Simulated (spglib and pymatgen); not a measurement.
## Er(CoGe)2 in I4/mmm

```cif
data_Co4Er2Ge4
_chemical_formula_sum 'Er2 Co4 Ge4'
_space_group_name_H-M_alt 'I4/mmm'
_space_group_IT_number 139
_space_group_name_Hall '-I 4 2'
_cell_length_a 3.90512
_cell_length_b 3.90512
_cell_length_c 10.00003
_cell_angle_alpha 90.000
_cell_angle_beta 90.000
_cell_angle_gamma 90.000
loop_
_atom_site_label
_atom_site_type_symbol
_atom_site_symmetry_multiplicity
_atom_site_Wyckoff_symbol
_atom_site_fract_x
_atom_site_fract_y
_atom_site_fract_z
_atom_site_occupancy
Er1 Er 2 a 0.00000 0.00000 0.00000 1
Co1 Co 4 d 0.00000 0.50000 0.25000 1
Ge1 Ge 4 e 0.00000 0.00000 0.37262 1
```

**Question.** Do the factor-group analysis of the Γ-point phonons.

**Answer.** Point group 4/mmm, 5 atoms in the primitive cell, 15 modes. Γ = A1g + B1g + 2Eg + 3A2u + 3Eu. Acoustic: A2u + Eu. IR active: 2A2u + 2Eu. Raman active: A1g + B1g + 2Eg. Silent: none. (Labels as in phonopy's character tables, standard setting.)

The structure is the DFT-relaxed one (GGA, GGA+U or r2SCAN) of Materials Project entry mp-5497. (spglib and pymatgen; tolerance 0.01 Å.)
